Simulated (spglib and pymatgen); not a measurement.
Space group Pnma (No. 62); a = 6.876 Å, b = 3.983 Å, c = 8.042 Å, α = β = γ = 90.00°

| atom | site | symmetry | x | y | z |
|---|---|---|---|---|---|
| Ho | 4c | .m. | 0.0392 | 0.2500 | 0.3164 |
| Zn | 4c | .m. | 0.1361 | 0.2500 | 0.9369 |
| Rh | 4c | .m. | 0.2451 | 0.7500 | 0.1242 |

The cell is strained by +2 % along [100]; perpendicular directions and fractional coordinates are kept.

### Question
What space group results, and how do the sites split?

### Answer
Orthorhombic, point group mmm (order 8, from 8), Pearson symbol oP12. (No energy is implied.) Sites in one of the equivalent settings:

Space group Pnma (No. 62); a = 7.0132 Å, b = 3.9835 Å, c = 8.0424 Å, α = β = γ = 90.00°

```
atom  site  symmetry       x       y       z
----  ----  --------  ------  ------  ------
Ho      4c       .m.  0.0392  0.2500  0.3164
Zn      4c       .m.  0.1361  0.2500  0.9369
Rh      4c       .m.  0.2451  0.7500  0.1242
```

Structure: Materials Project mp-13380, relaxed with DFT. Analysis: spglib and pymatgen, 0.01 Å.
